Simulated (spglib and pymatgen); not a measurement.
## Na(MoSe)$_{3}$: one structure

Space group P6₃/m (No. 176); a = b = 8.878 Å, c = 4.522 Å, α = β = 90.00°, γ = 120.00°

```tsv
atom	site	symmetry	x	y	z
Na	2c	-6..	0.3333	0.6667	0.2500
Mo	6h	m..	0.0255	0.1847	0.2500
Se	6h	m..	0.3658	0.3162	0.2500
```

Which lines does a powder of this crystal give with neutron radiation (λ = 1.5401 Å)?

Simulated powder pattern, neutron, λ = 1.5401 Å (kinematic, ideal powder, no thermal factors, coherent scattering alone; the 30 strongest lines at most, above 1 %, up to 2θ = 90°):

| 2θ (°) | d (Å) | I/Imax (%) | hkl |
|---|---|---|---|
| 11.50 | 7.689 | 76 | (1 0 -1 0) |
| 28.14 | 3.168 | 45 | (1 1 -2 1) |
| 30.73 | 2.906 | 31 | (2 1 -3 0)+(1 2 -3 0) |
| 34.97 | 2.563 | 20 | (3 0 -3 0) |
| 36.72 | 2.445 | 80 | (2 1 -3 1)+(1 2 -3 1) |
| 39.82 | 2.261 | 51 | (0002) |
| 40.60 | 2.219 | 14 | (2 2 -4 0) |
| 41.58 | 2.169 | 13 | (1 0 -1 2) |
| 42.34 | 2.132 | 21 | (3 1 -4 0)+(1 3 -4 0) |
| 45.47 | 1.992 | 100 | (2 2 -4 1) |
| 47.06 | 1.929 | 48 | (3 1 -4 1)+(1 3 -4 1) |
| 51.13 | 1.785 | 25 | (2 1 -3 2)+(1 2 -3 2) |
| 54.02 | 1.696 | 19 | (3 0 -3 2) |
| 55.89 | 1.643 | 31 | (3 2 -5 1)+(2 3 -5 1) |
| 58.18 | 1.584 | 15 | (2 2 -4 2) |
| 59.52 | 1.551 | 24 | (3 1 -4 2)+(1 3 -4 2) |
| 65.30 | 1.427 | 11 | (1 1 -2 3) |
| 67.79 | 1.381 | 43 | (1 5 -6 0)+(5 1 -6 0) |
| 70.27 | 1.338 | 28 | (2 1 -3 3)+(1 2 -3 3) |
| 73.87 | 1.281 | 17 | (6 0 -6 0) |
| 76.27 | 1.247 | 46 | (2 2 -4 3) |
| 77.45 | 1.231 | 23 | (3 1 -4 3)+(1 3 -4 3) |
| 78.48 | 1.217 | 23 | (4 3 -7 1)+(3 4 -7 1) |
| 81.60 | 1.179 | 68 | (1 5 -6 2)+(5 1 -6 2) |
| 82.11 | 1.172 | 11 | (1 6 -7 0)+(6 1 -7 0) |
| 84.44 | 1.146 | 18 | (3 2 -5 3)+(2 3 -5 3) |
| 85.86 | 1.131 | 16 | (0004) |
| 87.38 | 1.115 | 28 | (6 0 -6 2) |
| 88.53 | 1.103 | 14 | (4 3 -7 2)+(3 4 -7 2) |
| 89.03 | 1.098 | 11 | (5 3 -8 0)+(7 0 -7 0) |

The structure is the DFT-relaxed one (GGA, GGA+U or r2SCAN) of Materials Project entry mp-1103846. By spglib and pymatgen, symprec 0.01 Å.
